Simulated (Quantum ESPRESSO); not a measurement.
# Monolayer T-TiS2, strain -3 %: surface electronic structure

How far below the vacuum do the levels of monolayer T-TiS2, strain -3 % lie, and where along the normal do they sit?

Method: DFT, PBEsol, plane waves, ultrasoft GBRV pseudopotentials, scalar-relativistic, in Quantum ESPRESSO 7.5.

## (1) The structure

The cell holds 3 atoms: 2 S and 1 Ti. Its edges and angles: a = 3.310 Å, b = 3.310 Å, c = 17.848 Å, α = 90.0°, β = 90.0°, γ = 120.0°. It derives from TiS2. How the cell was made: sheets cut from a layered crystal; 1 sheet; biaxial strain (%): -3. Regions: L1, 1 atom (1 S); L2, 1 atom (1 Ti); L3, 1 atom (1 S). Vacuum lies along c.

## (2) Relaxing the atoms

The cut or typed positions aren't at rest, and spectra shift with geometry, so the relaxation comes first. A dispersion term is on.

relax.in

```
&control
  calculation = 'relax'
  prefix = 'pes'
  outdir = './tmp'
  pseudo_dir = './pp'
  tprnfor = .true.
  nstep = 45
  forc_conv_thr = 0.00117
/
&system
  ibrav = 0
  nat = 3
  ntyp = 2
  ecutwfc = 40.0
  ecutrho = 200.0
  occupations = 'smearing'
  nbnd = 20
  smearing = 'fd'
  degauss = 0.00147
  vdw_corr = 'dft-d3'
  dftd3_version = 4
/
&electrons
  conv_thr = 1.8e-08
  mixing_beta = 0.3
  electron_maxstep = 120
  mixing_mode = 'local-TF'
/
&ions
/
ATOMIC_SPECIES
S 32.0600 s_pbesol_v1.4.uspp.F.UPF
Ti 47.8670 ti_pbesol_v1.4.uspp.F.UPF
CELL_PARAMETERS angstrom
 3.309640000 0.000000000 0.000000000
 -1.654820000 2.866232318 0.000000000
 0.000000000 0.000000000 17.847500000
ATOMIC_POSITIONS crystal
S 0.333333333 0.666666667 0.579773077
Ti 0.000000000 0.000000000 0.500000000
S 0.666666667 0.333333333 0.420226923
K_POINTS automatic
6 6 1 0 0 0
```

Run with:

```console
$ OMP_NUM_THREADS=1 mpirun -n 4 pw.x -nk 4 -in relax.in > relax.out
```

Output:

```text
Program PWSCF v.7.5 starts

     This program is part of the open-source Quantum ESPRESSO suite
     for quantum simulation of materials; please cite
         "P. Giannozzi et al., J. Phys.:Condens. Matter 21 395502 (2009);
         "P. Giannozzi et al., J. Phys.:Condens. Matter 29 465901 (2017);
         "P. Giannozzi et al., J. Chem. Phys. 152 154105 (2020);
          URL
     in publications or presentations arising from this work. More details at

     Parallel version (MPI & OpenMP), running on       4 processor cores
     Number of MPI processes:                 4
     Threads/MPI process:                     1

     MPI processes distributed on     1 nodes
     119337 MiB available memory on the printing compute node when the environment starts

     Current dimensions of program PWSCF are:
     Max number of different atomic species (ntypx) = 10
     Max number of k-points (npk) =  40000
     Max angular momentum in pseudopotentials (lmaxx) =  4
     Message from routine setup:
     using ibrav=0 with symmetry is DISCOURAGED, use correct ibrav instead

     K-points division:     npool     =       4
     Subspace diagonalization in iterative solution of the eigenvalue problem:
     a serial algorithm will be used

     G-vector sticks info
     --------------------
     sticks:   dense  smooth     PW     G-vecs:    dense   smooth      PW
     Sum         547     433    127                54553    39147    6501

     Using Slab Decomposition

     bravais-lattice index     =            0
     lattice parameter (alat)  =       6.2543  a.u.
     unit-cell volume          =    1142.5261 (a.u.)^3
     number of atoms/cell      =            3
     number of atomic types    =            2
     number of electrons       =        24.00
     number of Kohn-Sham states=           20
     kinetic-energy cutoff     =      40.0000  Ry
     charge density cutoff     =     200.0000  Ry
     scf convergence threshold =      1.8E-08
     mixing beta               =       0.3000
     number of iterations used =            8  local-TF  mixing
     energy convergence thresh.=      1.0E-04
     force convergence thresh. =      1.2E-03
     Exchange-correlation= SLA  PW   PSX  PSC
                           (   1   4  10   8   0   0   0)
     nstep                     =           45

     celldm(1)=   6.254313  celldm(2)=   0.000000  celldm(3)=   0.000000
     celldm(4)=   0.000000  celldm(5)=   0.000000  celldm(6)=   0.000000

     crystal axes: (cart. coord. in units of alat)
               a(1) = (   1.000000   0.000000   0.000000 )
               a(2) = (  -0.500000   0.866025   0.000000 )
               a(3) = (   0.000000   0.000000   5.392580 )

     reciprocal axes: (cart. coord. in units 2 pi/alat)
               b(1) = (  1.000000  0.577350 -0.000000 )
               b(2) = (  0.000000  1.154701  0.000000 )
               b(3) = (  0.000000 -0.000000  0.185440 )

     PseudoPot. # 1 for S  read from file:
     ./pp/s_pbesol_v1.4.uspp.F.UPF
     Pseudo is Ultrasoft + core correction, Zval =  6.0
     Generated by new atomic code, or converted to UPF format
     Using radial grid of  907 points,  6 beta functions with:
                l(1) =   0
                l(2) =   0
                l(3) =   1
                l(4) =   1
                l(5) =   2
                l(6) =   2
     Q(r) pseudized with  8 coefficients,  rinner =    1.300   1.300   1.300
                                                       1.300   1.300

     PseudoPot. # 2 for Ti read from file:
     ./pp/ti_pbesol_v1.4.uspp.F.UPF
     Pseudo is Ultrasoft + core correction, Zval = 12.0
     Generated by new atomic code, or converted to UPF format
     Using radial grid of  851 points,  6 beta functions with:
                l(1) =   0
                l(2) =   0
                l(3) =   1
                l(4) =   1
                l(5) =   2
                l(6) =   2
     Q(r) pseudized with  6 coefficients,  rinner =    1.000   1.000   1.000
                                                       1.000   1.000

     atomic species   valence    mass     pseudopotential
     S                 6.00    32.06000     S ( 1.00)
     Ti               12.00    47.86700     Ti( 1.00)

     12 Sym. Ops., with inversion, found

   Cartesian axes

     site n.     atom                  positions (alat units)
         1        S      tau(   1) = (  -0.0000000   0.5773503   3.1264730  )
         2        Ti     tau(   2) = (   0.0000000   0.0000000   2.6962902  )
         3        S      tau(   3) = (   0.5000000   0.2886751   2.2661075  )

     --------------------------------------------
     DFT-D3 Dispersion Correction (3-body terms):
     --------------------------------------------
       Reference C6 values for interpolation:

         atom   Coordination number   C6
         S          0.000           268.01
         S          0.995           261.99
         S          1.990           251.62
         Ti         0.000          2723.84
         Ti         1.830           604.00
         Ti         3.868           643.18

       Values used:

         atom   Coordination number  R0_AB[au]  C6      C8
         S          3.438            3.128    251.62  12327.25
         Ti         8.597            3.557    643.18  76289.64
         S          3.438            3.128    251.62  12327.25

         Molecular C6 ( Ry / a.u.^6 ) =      3232.09

     number of k points=     7  Fermi-Dirac smearing, width (Ry)=  0.0015
                       cart. coord. in units 2pi/alat
        k(    1) = (   0.0000000   0.0000000   0.0000000), wk =   0.0555556
        k(    2) = (   0.0000000   0.1924501   0.0000000), wk =   0.3333333
        k(    3) = (   0.0000000   0.3849002   0.0000000), wk =   0.3333333
        k(    4) = (   0.0000000  -0.5773503   0.0000000), wk =   0.1666667
        k(    5) = (   0.1666667   0.2886751   0.0000000), wk =   0.3333333
        k(    6) = (   0.1666667   0.4811252   0.0000000), wk =   0.6666667
        k(    7) = (   0.3333333   0.5773503   0.0000000), wk =   0.1111111

     Dense  grid:    54553 G-vectors     FFT dimensions: (  30,  30, 160)

     Smooth grid:    39147 G-vectors     FFT dimensions: (  25,  25, 135)

     Estimated max dynamical RAM per process >      84.84 MB

     Estimated total dynamical RAM >     299.42 MB

     Check: negative core charge=   -0.000001

     Initial potential from superposition of free atoms

     starting charge      22.9999, renormalised to      24.0000

     negative rho (up, down):  3.816E-03 0.000E+00
     Starting wfcs are   18 randomized atomic wfcs +    2 random wfcs

[...]
xc contribution           =     -34.62404740 Ry
     ewald contribution        =     255.60754378 Ry
     DFT-D3 Dispersion         =      -0.04742128 Ry

     convergence has been achieved in  11 iterations

[...]
Forces acting on atoms (cartesian axes, Ry/au):

     atom    1 type  1   force =    -0.00000000   -0.00000000    0.00389096
     atom    2 type  2   force =     0.00000000    0.00000000    0.00000000
     atom    3 type  1   force =    -0.00000000   -0.00000000   -0.00389096

     Total force =     0.005503     Total SCF correction =     0.000007
     Energy error            =      1.2E-04 Ry
     Gradient error          =      3.9E-03 Ry/Bohr

     number of scf cycles    =   3
     number of bfgs steps    =   2

     energy             old  =    -167.5058271643 Ry
     energy             new  =    -167.5059432502 Ry

     CASE: energy            _new < energy            _old

     new trust radius        =       0.0136742579 bohr
     new conv_thr            =       0.0000000002 Ry

ATOMIC_POSITIONS (crystal)
S                0.3333333330        0.6666666670        0.5807851434
Ti               0.0000000000        0.0000000000        0.5000000000
S                0.6666666670        0.3333333330        0.4192148566

     XML data file
     NEW-OLD atomic charge density approx. for the potential

     Check: negative core charge=   -0.000001

[...]
per-process dynamical memory:    52.0 Mb

     Self-consistent Calculation

[...]
total energy              =    -167.50599705 Ry
[...]
iteration #  5     ecut=    40.00 Ry     beta= 0.30
     Davidson diagonalization with overlap
     ethr =  3.08E-10,  avg # of iterations =  3.7

[...]
total cpu time spent up to now is       28.4 secs

     total energy              =    -167.50599705 Ry
     estimated scf accuracy    <       0.00000006 Ry

     iteration #  6     ecut=    40.00 Ry     beta= 0.30
     Davidson diagonalization with overlap
     ethr =  2.46E-10,  avg # of iterations =  2.1

     negative rho (up, down):  3.752E-03 0.000E+00

     total cpu time spent up to now is       29.1 secs

     total energy              =    -167.50599706 Ry
     estimated scf accuracy    <       0.00000005 Ry

     iteration #  7     ecut=    40.00 Ry     beta= 0.30
     Davidson diagonalization with overlap
     ethr =  2.26E-10,  avg # of iterations =  1.0

     negative rho (up, down):  3.741E-03 0.000E+00

     total cpu time spent up to now is       29.8 secs

     total energy              =    -167.50599705 Ry
     estimated scf accuracy    <       0.00000004 Ry

     iteration #  8     ecut=    40.00 Ry     beta= 0.30
     Davidson diagonalization with overlap
     ethr =  1.66E-10,  avg # of iterations =  2.0

     negative rho (up, down):  3.732E-03 0.000E+00

     total cpu time spent up to now is       30.4 secs

     total energy              =    -167.50599706 Ry
     estimated scf accuracy    <          6.2E-09 Ry

     iteration #  9     ecut=    40.00 Ry     beta= 0.30
     Davidson diagonalization with overlap
     ethr =  2.58E-11,  avg # of iterations =  3.3

     negative rho (up, down):  3.727E-03 0.000E+00

     total cpu time spent up to now is       31.1 secs

     total energy              =    -167.50599706 Ry
     estimated scf accuracy    <       0.00000003 Ry

     iteration # 10     ecut=    40.00 Ry     beta= 0.30
     Davidson diagonalization with overlap
     ethr =  2.58E-11,  avg # of iterations =  2.3

     negative rho (up, down):  3.727E-03 0.000E+00

     total cpu time spent up to now is       31.8 secs

     total energy              =    -167.50599706 Ry
     estimated scf accuracy    <          6.0E-10 Ry

     iteration # 11     ecut=    40.00 Ry     beta= 0.30
     Davidson diagonalization with overlap
     ethr =  2.50E-12,  avg # of iterations =  2.0

     negative rho (up, down):  3.725E-03 0.000E+00

     total cpu time spent up to now is       32.5 secs

     total energy              =    -167.50599706 Ry
     estimated scf accuracy    <          5.2E-10 Ry

     iteration # 12     ecut=    40.00 Ry     beta= 0.30
     Davidson diagonalization with overlap
     ethr =  2.15E-12,  avg # of iterations =  2.0

     negative rho (up, down):  3.725E-03 0.000E+00

     total cpu time spent up to now is       33.0 secs

     End of self-consistent calculation

          k = 0.0000 0.0000 0.0000 (  4927 PWs)   bands (ev):

[...]
2.7137   3.6596   4.0723   4.6623

          k = 0.0000 0.1925 0.0000 (  4885 PWs)   bands (ev):

[...]
2.5262   4.1805   4.5865   5.2306

          k = 0.0000 0.3849 0.0000 (  4879 PWs)   bands (ev):

[...]
2.5974   5.3144   5.7287   6.2206

          k = 0.0000-0.5774 0.0000 (  4900 PWs)   bands (ev):

   -58.3404 -34.8330 -34.6916 -34.6851 -13.3373 -13.0449  -6.7034  -5.4935
    -4.2126  -3.8845  -3.2044  -2.4097  -1.2170   0.6234   1.0797   2.7224
     3.2273   4.9368   5.4323   6.6060

          k = 0.1667 0.2887 0.0000 (  4874 PWs)   bands (ev):

   -58.3475 -34.7562 -34.7001 -34.6845 -14.0127 -13.3842  -5.3015  -5.0194
    -4.5675  -3.5926  -3.2621  -2.3286  -0.3152   0.2206   0.9060   1.8490
     2.4978   5.1574   5.4940   6.1464

          k = 0.1667 0.4811 0.0000 (  4879 PWs)   bands (ev):

   -58.3404 -34.8092 -34.7158 -34.6851 -13.2980 -13.1112  -6.1404  -5.4857
    -4.2389  -4.0477  -3.6614  -3.1322  -0.3279   0.5598   0.9088   2.0004
     3.0410   5.8875   6.4359   6.9936

          k = 0.3333 0.5774 0.0000 (  4842 PWs)   bands (ev):

   -58.3381 -34.7765 -34.7765 -34.6805 -13.0231 -13.0231  -5.5698  -5.5698
    -5.3958  -4.0140  -3.6853  -3.6853   0.2586   0.6192   0.6192   2.3401
     2.3401   6.4239   7.1475   7.1475

     the Fermi energy is    -1.2031 ev

!    total energy              =    -167.50599706 Ry
     estimated scf accuracy    <          2.3E-11 Ry
     smearing contrib. (-TS)   =      -0.00015676 Ry
     internal energy E=F+TS    =    -167.50584030 Ry

     The total energy is F=E-TS. E is the sum of the following terms:
     one-electron contribution =    -775.64875810 Ry
     hartree contribution      =     387.97639348 Ry
     xc contribution           =     -34.61509680 Ry
     ewald contribution        =     254.82899137 Ry
     DFT-D3 Dispersion         =      -0.04737025 Ry

     convergence has been achieved in  12 iterations

     negative rho (up, down):  3.725E-03 0.000E+00

     Forces acting on atoms (cartesian axes, Ry/au):

     atom    1 type  1   force =     0.00000000   -0.00000000    0.00004528
     atom    2 type  2   force =    -0.00000000    0.00000000    0.00000000
     atom    3 type  1   force =    -0.00000000   -0.00000000   -0.00004528

     Total force =     0.000064     Total SCF correction =     0.000004
     Energy error            =      5.4E-05 Ry
     Gradient error          =      4.5E-05 Ry/Bohr

     bfgs converged in   4 scf cycles and   3 bfgs steps
     (criteria: energy <  1.0E-04 Ry, force <  1.2E-03 Ry/Bohr)

     End of BFGS Geometry Optimization

     Final energy             =    -167.5059970624 Ry

     File ./tmp/pes.bfgs deleted, as requested
Begin final coordinates

ATOMIC_POSITIONS (crystal)
S                0.3333333330        0.6666666670        0.5807851434
Ti               0.0000000000        0.0000000000        0.5000000000
S                0.6666666670        0.3333333330        0.4192148566
End final coordinates

     XML data file, charge density, pseudopotentials, collected wavefunctions

     Called by init_run:

     Called by electrons:

     Called by c_bands:

     Called by *egterg:

     Called by h_psi:
                                        0.00s GPU  (     375 calls)

     General routines

     Parallel routines

=------------------------------------------------------------------------------=
   JOB DONE.
=------------------------------------------------------------------------------=
```

It took 34 s on 4 MPI ranks of Intel Xeon at 2.70GHz, shared host.

The steps of the relaxation:

| step | energy less that of the first step (eV) | largest force (eV/Å) |
| --- | --- | --- |
| 1 | 0.0000 | 0.2505 |
| 2 | -0.0022 | 0.1784 |
| 3 | -0.0038 | 0.1000 |
| 4 | -0.0045 | 0.0012 |

The atoms that moved most (Å):

| atom | dx | dy | dz | length |
| --- | --- | --- | --- | --- |
| S1 | 0.000 | 0.000 | 0.018 | 0.018 |
| S3 | 0.000 | 0.000 | -0.018 | 0.018 |

The relaxed structure:

```xyz
3
Lattice="3.3096 0.0000 0.0000 -1.6548 2.8662 0.0000 0.0000 0.0000 17.8475" Properties=species:S:1:pos:R:3
S     0.0000    1.9108   10.3656
Ti    0.0000    0.0000    8.9237
S     1.6548    0.9554    7.4819
```

This step gave:

| Property | Result |
| --- | --- |
| free energy | -2279.0352 eV |
| Fermi energy | -1.203 eV |

The relaxation ends 1.5 meV an atom lower, with a largest force of 0.0012 eV/Å.

(Continued in part 2 of 4.)

[Logs are printed without paths, hosts, clocks, repeated set-up lines and the standing remarks that a program may print on its own settings, such as how far it seeks lower states.]

[Hosts, paths, dates, database ids (printed as entryN), source tags and the programs' standing remarks are cut or masked in the printed files.]

[Maps of the electrostatic potential energy from the unnamed code leave out the sawtooth potential of an applied field or a dipole correction, so their vacuum need not be flat; work functions include it.]
